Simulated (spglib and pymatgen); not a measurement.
Input:

```cif
data_In14Pt6
_chemical_formula_sum 'In14 Pt6'
_space_group_name_H-M_alt 'P 1'
_space_group_IT_number 1
_cell_length_a 8.24198
_cell_length_b 8.24198
_cell_length_c 8.24198
_cell_angle_alpha 109.471
_cell_angle_beta 109.471
_cell_angle_gamma 109.471
loop_
_space_group_symop_operation_xyz
  'x, y, z'
loop_
_atom_site_label
_atom_site_type_symbol
_atom_site_fract_x
_atom_site_fract_y
_atom_site_fract_z
_atom_site_occupancy
In1 In 0.75000 0.50000 0.25000 1
In2 In 0.25000 0.50000 0.75000 1
In3 In 0.50000 0.25000 0.75000 1
In4 In 0.50000 0.75000 0.25000 1
In5 In 0.25000 0.75000 0.50000 1
In6 In 0.75000 0.25000 0.50000 1
In7 In 0.32538 0.00000 0.00000 1
In8 In 0.67462 0.00000 0.00000 1
In9 In 0.00000 0.00000 0.67462 1
In10 In 0.00000 0.00000 0.32538 1
In11 In 0.00000 0.32538 0.00000 1
In12 In 0.00000 0.67462 0.00000 1
In13 In 0.32538 0.32538 0.32538 1
In14 In 0.67462 0.67462 0.67462 1
Pt1 Pt 0.65444 0.00000 0.65444 1
Pt2 Pt 0.34556 0.00000 0.34556 1
Pt3 Pt 0.00000 0.34556 0.34556 1
Pt4 Pt 0.00000 0.65444 0.65444 1
Pt5 Pt 0.65444 0.65444 0.00000 1
Pt6 Pt 0.34556 0.34556 0.00000 1
```

Determine the space group and list the independent atoms.

Cubic, point group m-3m, Pearson symbol cI40; the primitive cell holds 20 atoms. Sites, in one of the equivalent choices of origin:

Space group Im-3m (No. 229); a = b = c = 9.517 Å, α = β = γ = 90.00°

| atom | site | symmetry | x | y | z |
|---|---|---|---|---|---|
| In | 12d | -4m.2 | 0.0000 | 0.2500 | 0.5000 |
| In | 16f | .3m | 0.1627 | 0.1627 | 0.1627 |
| Pt | 12e | 4m.m | 0.0000 | 0.0000 | 0.3456 |

Structure: Materials Project mp-22075, relaxed with DFT. Analysis: spglib and pymatgen, 0.01 Å.
